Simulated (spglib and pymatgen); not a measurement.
The cell below is in an arbitrary setting: basis, origin, orientation and order of atoms are not standard.

```xyz
10
Lattice="2.2964 11.8230 -6.4357 -2.2964 0.0000 6.4357 3.4253 -5.9115 0.0000" Properties=species:S:1:pos:R:3 pbc="T T T"
Br     2.2467     7.5303    -3.6699
Br     1.0058     9.4266    -0.5130
Br     1.0387     5.5984    -0.5450
Br     0.9103     1.6188    -0.4510
Br    -0.1782    -0.3131     2.8598
Br    -0.1453     3.5151     2.8278
Er     0.9947    -2.3025     4.3753
Li     3.2912     5.6098    -2.0605
Li     2.1429    -4.2092     1.1574
Li     3.2912     1.5948    -2.0605
```

Q: Find the space group, the conventional cell and the occupied Wyckoff positions.

A: Monoclinic, point group 2, Pearson symbol mS20; the primitive cell holds 10 atoms. Sites, in one of the equivalent choices of origin:

Space group C2 (No. 5); a = 6.851 Å, b = 11.823 Å, c = 6.833 Å, α = 90.00°, β = 109.64°, γ = 90.00°

| atom | site | symmetry | x | y | z |
|---|---|---|---|---|---|
| Li | 2a | 2 | 0.0000 | 0.6716 | 0.0000 |
| Li | 2a | 2 | 0.0000 | 0.3320 | 0.0000 |
| Li | 2b | 2 | 0.5000 | 0.3411 | 0.5000 |
| Er | 2a | 2 | 0.0000 | 0.0023 | 0.0000 |
| Br | 4c | 1 | 0.2501 | 0.1706 | 0.2355 |
| Br | 4c | 1 | 0.2363 | 0.8340 | 0.2501 |
| Br | 4c | 1 | 0.2470 | 0.4944 | 0.2404 |

The structure is the DFT-relaxed one (GGA, GGA+U or r2SCAN) of Materials Project entry mp-1222492. By spglib and pymatgen, symprec 0.01 Å.
